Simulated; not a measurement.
Diatomics of F, each in the spin that came lowest. The runs lack spin–orbit coupling (and relativity up to Kr), hold singlets restricted and are fitted on seven bond lengths.

Comparison levels: CCSD(T)/CBS(aug-cc-pVQZ, aug-cc-pV5Z) for LiF (2S+1 = 1), HF (2S+1 = 1), BF (2S+1 = 1); CCSD(T)/def2-QZVPP for NaF (2S+1 = 1). Frozen inner cores. CBS: X⁻³ on the correlation energy. It is one level among others.

Programs: unnamed code, PySCF.

```tsv
system	MP2/6-31G*	B97M-V/def2-TZVPP	r2SCAN/def2-TZVPP	SVWN5/def2-TZVPP	comparison level
NaF (2S+1 = 1)	1.898	1.918	1.927	1.903	(withheld)
LiF (2S+1 = 1)	1.567	1.563	1.574	1.556	1.580
HF (2S+1 = 1)	0.934	0.916	0.921	0.931	(withheld)
BF (2S+1 = 1)	1.281	1.260	1.267	1.260	1.267
```

Q: Values are the bond length r_e in Å. Fill in the missing entries.

A: 
- HF (2S+1 = 1), comparison level: 0.917
- NaF (2S+1 = 1), comparison level: 1.930
